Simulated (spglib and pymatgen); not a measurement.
Space group P-62m (No. 189); a = b = 7.5895 Å, c = 4.0183 Å, α = β = 90.00°, γ = 120.00°

| atom | site | symmetry | x | y | z |
|---|---|---|---|---|---|
| Yb | 3f | m2m | 0.0000 | 0.4034 | 0.0000 |
| In | 3g | m2m | 0.2604 | 0.2604 | 0.5000 |
| Pt | 2d | -6.. | 0.3333 | 0.6667 | 0.5000 |
| Pt | 1a | -62m | 0.0000 | 0.0000 | 0.0000 |

Question: Generate every atomic position in the conventional cell.

Answer: 9 atoms, in fractional coordinates:

| atom | x | y | z |
|---|---|---|---|
| Yb | 0.0000 | 0.4034 | 0.0000 |
| Yb | 0.4034 | 0.0000 | 0.0000 |
| Yb | 0.5966 | 0.5966 | 0.0000 |
| In | 0.0000 | 0.7396 | 0.5000 |
| In | 0.2604 | 0.2604 | 0.5000 |
| In | 0.7396 | 0.0000 | 0.5000 |
| Pt | 0.3333 | 0.6667 | 0.5000 |
| Pt | 0.6667 | 0.3333 | 0.5000 |
| Pt | 0.0000 | 0.0000 | 0.0000 |

The structure is the DFT-relaxed one (GGA, GGA+U or r2SCAN) of Materials Project entry mp-1078378. (spglib and pymatgen; tolerance 0.01 Å.)
